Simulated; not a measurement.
## A self-consistent single point of a (100) slab of AgCl (cut from a parent of space group no. 225; 4 atoms in the cell) with the unnamed code

Level of theory: PBE (plane waves, PAW; the unnamed code).

Input as run:

Input for the unnamed code:
```yaml
# AgCl
crystal:
  lattice:
    - [3.87604700, 0.00000000, 0.00000000]
    - [-3.87604700, 3.87604700, 0.00000000]
    - [0.00000000, 0.00000000, 14.77270000]
  atoms:
    - { symbol: Ag, position: [0.00000000, 0.00000000, 0.59384500] }
    - { symbol: Ag, position: [1.00000000, 0.50000000, 0.40615500] }
    - { symbol: Cl, position: [0.00000000, 0.00000000, 0.40615500] }
    - { symbol: Cl, position: [1.00000000, 0.50000000, 0.59384500] }
kpoints:
  mp_grid: { grid: [12, 12, 1] }
hamiltonian:
  xc: pbe
  pseudopotentials: { kind: paw }
scf:
  occupations: { method: gaussian, width: 0.2 eV }
output:
  forces: true
  eigenvalues: true
  stress: true
```

Output (repeated stretches shortened):

```
WARN basis.ecutwfc = 420 eV, the default
Pseudopotentials: kind: paw
Pseudopotential: Ag, paw, valence charge 19
Pseudopotential: Cl, paw, valence charge 7
Crystal: 4 atoms, lattice volume = 221.941 Å³
Basis set: ecut = 420 eV, 4385 PW (Γ), exchange–correlation on 54×80×200 points (8 copies of the dense FFT grid, shifted against one another)
Bands: 32, of which v1, the nominal top of the filled ones, is band 26 counted from 1 (25 counted from 0)
Symmetry: 16 space group operations
Space group: P4/nmm (ITA 129), of the structure as read, at distance tolerance 6.1e-5 Å
k-points: 28 of 144
Initial density: superposition of atomic densities (neutral atoms: chi_scale 0, normalization atom), corrected by the library's trained network
Initial wavefunctions: pseudopotential atomic-orbital guess
Eigensolver: davidson
Functional: x = pbe(κ = 0.804, μ = 0.2195149727645171), c = pbe(β = 0.06672455060314922)
SCF iter   1: F=—  HF=-17341.580473 eV  |F-HF|=—  |Δ(HF+E_count)|=         —  Δρ=7.28e-4  dr2=9.20e-4  ethr=1.77e-3  ⟨swp⟩=6.9  Hψ=3974  notcnv=0
all-band conjugate gradients solve this SCF's bands
preconditioner: auto → Resta (q_TF=auto, 2.142 Å⁻¹)
SCF iter   2: F=—  HF=-17341.581681 eV  |F-HF|=—  |Δ(HF+E_count)|=   1.21e-3  Δρ=3.48e-4  dr2=1.95e-4  ethr=1.77e-6  ⟨swp⟩=2.8  Hψ=2024  notcnv=0
SCF iter   3: F=—  HF=-17341.581815 eV  |F-HF|=—  |Δ(HF+E_count)|=   1.35e-4  Δρ=1.13e-4  dr2=2.89e-5  ethr=3.75e-7  ⟨swp⟩=2.0  Hψ=1296  notcnv=0
SCF iter   4: F=—  HF=-17341.581918 eV  |F-HF|=—  |Δ(HF+E_count)|=   1.02e-4  Δρ=3.27e-5  dr2=3.44e-6  ethr=5.56e-8  ⟨swp⟩=2.1  Hψ=1287  notcnv=0  defer=9
SCF iter   5: F=—  HF=-17341.581917 eV  |F-HF|=—  |Δ(HF+E_count)|=   7.78e-8  Δρ=1.54e-5  dr2=5.69e-7  ethr=6.61e-9  ⟨swp⟩=2.1  Hψ=1316  notcnv=0  defer=13
iter 6 met the thresholds in force, and the SCF goes on: an eigenvalue changes by 14.27 meV, over its tolerance of 10.00 meV (output.eigenvalues, Limitations)
SCF iter   6: F=-17341.581918 eV  HF=-17341.581918 eV  |F-HF|=1.35e-7  |Δ(HF+E_count)|=   1.66e-7  Δρ=4.61e-6  dr2=4.89e-8  ethr=1.92e-10  ⟨swp⟩=11.9  Hψ=4257  notcnv=0
SCF iter   7: F=-17341.581918 eV  HF=-17341.581918 eV  |F-HF|=5.97e-10  |Δ(HF+E_count)|=   1.48e-7  Δρ=8.84e-7  dr2=1.80e-9  ethr=9.40e-11  ⟨swp⟩=5.7  Hψ=3626  notcnv=0
SCF 1 converged in 7 iterations: F = -17341.581918 eV  dr2 = 1.80e-9
SCF converged after 7 iterations
an eigenvalue changed by more than its tolerance at an iteration that met the thresholds in force, so the SCF went on 1 time …
Free energy (F): -17341.581918 eV
Harris-Foulkes:  -17341.581918 eV  (|F-HF|=5.97e-10)
Internal energy: -17341.581917 eV  (E = F + TS)
E sigma→0 (E₀):  -17341.581918 eV
Entropy (-TS):   -0.000001 eV (-0.000 meV/atom)
Fermi energy:    0.531835 eV
--- Per-component energies (eV) ---
  E_band       = -1147.667969
  E_kinetic    = 1377.403010
  E_local      = -23913.590877  (includes V_loc(G=0)·N_el)
  E_nonlocal   = 225.123182
  E_hartree    = 11349.119549
  E_xc         = -579.211931
  E_vxc        = -707.222681  (∫ρ·V_xc dr)
  E_paw        = -9129.685049  (= ΣΔE_a)
  E_vpaw       = -827.618616  (= ΣTr[D̂ρ^β])
  E_aug_tail   = 0.000823  (compensation charges beyond the density's cutoff)
  E_ewald      = 3329.259375
  E_smearing   = -0.000001  (= −TS)
  E_closure    = -0.000000  (closes the sum)
  Σ components = -17341.581918   (vs F -17341.581918, Δ=0.00e0)
--- Forces (eV/Å), atoms counted from 1 ---
  atom   1  Ag     0.00000000     0.00000000    -0.05548077
  atom   2  Ag     0.00000000     0.00000000     0.05548077
  atom   3  Cl     0.00000000     0.00000000    -0.29812802
  atom   4  Cl     0.00000000     0.00000000     0.29812802
  max |Σ_I F_I| component: 5.55e-17 eV/Å
--- Stress (GPa, compression-positive) ---
       -0.315832       0.000000       0.000000
        0.000000      -0.315832       0.000000
        0.000000       0.000000       0.485446
  P = ⅓ Tr σ = -0.0487 GPa (-0.487 kbar)
  The stress holds the Pulay correction. Without it, at fixed plane waves, as pw.x and ABINIT print it: P = -0.0633 GPa
--- Band table (eV; the first three rows and the last of 28) ---
  k-point 0: bands = ["-89.9617", "-89.9616", "-53.5149", "-53.5134", "-53.4889", "-53.4889", "-53.4883", "-53.4883", "-15.0806", "-14.8311", "-4.0710", "-3.3282", "-3.1078", "-3.1078", "-2.9587", "-2.7942", "-2.7429", "-2.7429", "-2.6076", [...]
  k-point 1: bands = ["-89.9617", "-89.9616", "-53.5149", "-53.5135", "-53.4890", "-53.4889", "-53.4884", "-53.4883", "-15.0634", "-14.8212", "-4.0729", "-3.4588", "-3.3264", "-3.3193", "-3.1282", "-3.1246", "-2.8137", "-2.6637", "-2.5111", [...]
  k-point 2: bands = ["-89.9616", "-89.9616", "-53.5148", "-53.5135", "-53.4893", "-53.4888", "-53.4888", "-53.4883", "-15.0148", "-14.7949", "-4.0914", "-3.9289", "-3.6665", "-3.6355", "-3.5279", "-3.4239", "-2.6768", "-2.5860", "-2.4943", [...]
  k-point 27: bands = ["-89.9615", "-89.9615", "-53.5140", "-53.5140", "-53.4906", "-53.4906", "-53.4898", "-53.4898", "-14.6946", "-14.6946", "-4.2638", "-4.2638", "-3.6178", "-3.6178", "-3.3766", "-3.3766", "-2.6859", "-2.6859", "-2.2693", [...]
```

The run converged in 7 iterations.

The starting cell comes from a database of computed structures (which also holds hypothetical and non-ambient phases and stackings), without a prior relaxation at this level. The slab is cut from that crystal, and its faces are unrelaxed. Its lattice was rescaled in the plane by a random factor within 2.5 % of one. Spin polarisation is off, though cut faces can carry moments; a gap of a slab can lie between surface states.
